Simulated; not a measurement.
Species: C$_{2}$H$_{2}$Cl$_{2}$ (charge 0, singlet). SMILES: C=C(Cl)Cl
Structure (B3LYP-D3(BJ)/def2-TZVP minimum search):
```
C
C 1 1.3223
H 2 1.0798 1 120.43
H 2 1.0798 3 119.14 1 -180.00
Cl 1 1.7316 2 122.87 3 0.00
Cl 1 1.7316 2 122.87 3 -180.00
```
Charge 0, spin multiplicity 1.

Wanted: enthalpy of formation at 298 K, in kcal/mol. Set-up: no spin-orbit coupling; non-relativistic; no dispersion term unless named; 6-31G* and kin with 6d, 5d where marked; UHF or UKS for open shells. First-principles rows: single points at B3LYP-D3(BJ) geometries, with unscaled harmonic terms from B3LYP/6-31G* at its own minima, enthalpies of formation by atomisation with measured atoms.

| species | coefficient | E at B3LYP/6-31G*, Eh | E at B3LYP/def2-TZVPD, Eh | H(298 K) - E, kcal/mol |
|---|---|---|---|---|
| C=C(Cl)Cl | +1 | -997.77504 | -997.87415 | 24.44 |
| C atom | -2 | -37.84628 | -37.85953 | - |
| Cl atom | -2 | -460.13624 | -460.16775 | - |
| H atom | -2 | -0.50027 | -0.50215 | - |

The atoms take no thermal term, since their enthalpies of formation at 0 K are used: the result is the sum of coefficient times E, plus the molecule's thermal term, plus number times (enthalpy of formation minus H(298) - H(0)) over the atoms. Measured values of the atoms (G2/97 table in ASE), kcal/mol:

```csv
atom,number,enthalpy of formation of the gas at 0 K,H(298) - H(0) of the element's standard state
C,2,169.98,0.25
Cl,2,28.59,1.10
H,2,51.63,1.01
```

Measured values: CRC Handbook, as tabulated in the package chemicals; they hold spin-orbit and core effects, anharmonicity.  Value to compare with, the measured value: 0.7 kcal/mol. 1 Eh = 627.5095 kcal/mol.

Task: Compute it at each level from the table, and compare with the measured value.

Result: 
- B3LYP/6-31G*: the sum of coefficient times E is -0.80946 Eh, or -507.94 kcal/mol; the thermal terms add 24.44; the atoms' measured terms add 495.68. Result: 12.2 kcal/mol. Its error against the measured value is 11.5 kcal/mol.
- B3LYP/def2-TZVPD: the sum of coefficient times E is -0.81529 Eh, or -511.60 kcal/mol; the thermal terms add 24.44; the atoms' measured terms add 495.68. Result: 8.5 kcal/mol. Its error against the measured value is 7.8 kcal/mol.
